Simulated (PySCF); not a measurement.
Gas-phase reaction: 2 GeH₂F₂ + 2 SH = 2 GeH₃F + S₂ + 2 F

Method: PySCF energies plus ideal-gas RRHO corrections (1 bar). † marks an energy on the PBE0/def2-TZVP geometry and frequencies; other levels use their own. MP2 and CCSD(T) freeze the core. 6-31G* has spherical d functions here. Open shells (unrestricted): SH (multiplicity 2), S₂ (multiplicity 3), F (multiplicity 2); the rest are closed-shell singlets. Spin-orbit splitting is ignored; it lowers the true energy and changes the entropy of SH, F. B3LYP is the form with VWN-RPA correlation. Ge: all electrons, no relativistic terms. GeH₂F₂: computed as isolated molecules; such fragments, hydroxides, amides, oligomers or adducts are transient or little studied in the gas. MP2 isn't extrapolated to the basis-set limit. CCSD(T) isn't extrapolated to the basis-set limit.

```json
[
 {"level": "B3LYP/def2-TZVP†", "ΔH°(298 K), kJ": "(withheld)"},
 {"level": "CCSD(T)/def2-TZVPP†", "ΔH°(298 K), kJ": "656"},
 {"level": "HF/6-31G*", "ΔH°(298 K), kJ": "(withheld)"},
 {"level": "HF/def2-TZVP†", "ΔH°(298 K), kJ": "498"},
 {"level": "MP2/def2-SVP†", "ΔH°(298 K), kJ": "678"},
 {"level": "PBE/def2-SVP", "ΔH°(298 K), kJ": "666"},
 {"level": "PBE0/def2-QZVP†", "ΔH°(298 K), kJ": "(withheld)"},
 {"level": "PBE0/def2-TZVP", "ΔH°(298 K), kJ": "(withheld)"}
]
```

Question: Complete the blanks.

Answer: 
- B3LYP/def2-TZVP†, ΔH°(298 K), kJ: 640
- HF/6-31G*, ΔH°(298 K), kJ: 490
- PBE0/def2-QZVP†, ΔH°(298 K), kJ: 634
- PBE0/def2-TZVP, ΔH°(298 K), kJ: 628
